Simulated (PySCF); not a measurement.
Gas-phase reaction: H₂CSiH₂ + C ⇌ H₃SiCCH

Computed with PySCF and rigid-rotor harmonic-oscillator thermochemistry at 1 bar. † marks an energy on the PBE0/def2-TZVP geometry and frequencies; other levels use their own. Open shells (unrestricted): C (multiplicity 3); the rest are closed-shell singlets. Spin-orbit splitting is ignored; it lowers the true energy and changes the entropy of C. H₂CSiH₂: computed as isolated molecules; such fragments, hydroxides, amides, oligomers or adducts are transient or little studied in the gas.

PBE/def2-SVP gives ΔH°(298 K) = -694 kJ.

Question: What do PBE/def2-TZVP†, PBE0/def2-TZVP, PBE0/def2-SVP† give?

Answer: PBE/def2-TZVP†: -689 kJ; PBE0/def2-TZVP: -673 kJ; PBE0/def2-SVP†: -676 kJ. For scale, ΔH°(298 K) is -694 kJ at this level, -674 kJ at ωB97M-V/def2-TZVP†, and runs from -882 to -511 kJ over the 20 levels computed († marks an energy on the PBE0/def2-TZVP geometry).
